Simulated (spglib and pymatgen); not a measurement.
**K3Bi2(AsO4)3: a form to analyse**

Space group C2/c (No. 15); a = 14.2279 Å, b = 14.0512 Å, c = 7.1774 Å, α = γ = 90.00°, β = 114.73°

```json
[
 {"atom": "K", "site": "4e", "symmetry": "2", "x": "0.0000", "y": "0.0139", "z": "0.7500"},
 {"atom": "K", "site": "4e", "symmetry": "2", "x": "0.0000", "y": "0.7241", "z": "0.2500"},
 {"atom": "K", "site": "4b", "symmetry": "-1", "x": "0.0000", "y": "0.5000", "z": "0.0000"},
 {"atom": "Bi", "site": "8f", "symmetry": "1", "x": "0.2640", "y": "0.3519", "z": "0.3343"},
 {"atom": "As", "site": "8f", "symmetry": "1", "x": "0.2444", "y": "0.1058", "z": "0.1393"},
 {"atom": "As", "site": "4e", "symmetry": "2", "x": "0.0000", "y": "0.2462", "z": "0.2500"},
 {"atom": "O", "site": "8f", "symmetry": "1", "x": "0.3576", "y": "0.0670", "z": "0.1395"},
 {"atom": "O", "site": "8f", "symmetry": "1", "x": "0.2677", "y": "0.1841", "z": "0.3443"},
 {"atom": "O", "site": "8f", "symmetry": "1", "x": "0.0750", "y": "0.3173", "z": "0.1726"},
 {"atom": "O", "site": "8f", "symmetry": "1", "x": "0.3275", "y": "0.3356", "z": "0.0910"},
 {"atom": "O", "site": "8f", "symmetry": "1", "x": "0.0669", "y": "0.1682", "z": "0.4520"},
 {"atom": "O", "site": "8f", "symmetry": "1", "x": "0.1704", "y": "0.0135", "z": "0.1625"}
]
```

Q: With the formal charges K +1, Bi +3, As +5, O -2, give the electrostatic site potentials and the Ewald energy per formula unit.

A: Ewald energy -806.84 eV per K3Bi2(AsO4)3 (-77848 kJ/mol). Potentials: K (4e at 0.000, 0.014, 0.750) -13.43 V, K (4e at 0.000, 0.724, 0.250) -12.87 V, K (4b) -12.23 V, Bi (8f) -28.11 V, As (8f) -52.14 V, As (4e) -53.30 V, O (8f at 0.358, 0.067, 0.140) 25.53 V, O (8f at 0.268, 0.184, 0.344) 27.38 V, O (8f at 0.075, 0.317, 0.173) 25.80 V, O (8f at 0.328, 0.336, 0.091) 25.52 V, O (8f at 0.067, 0.168, 0.452) 24.56 V, O (8f at 0.170, 0.014, 0.163) 25.87 V (zero of potential: the cell average). This is the point-charge term alone, without repulsion, polarisation or covalency.

The structure is the DFT-relaxed one (GGA, GGA+U or r2SCAN) of Materials Project entry mp-561369. Analysis: spglib and pymatgen, 0.01 Å.
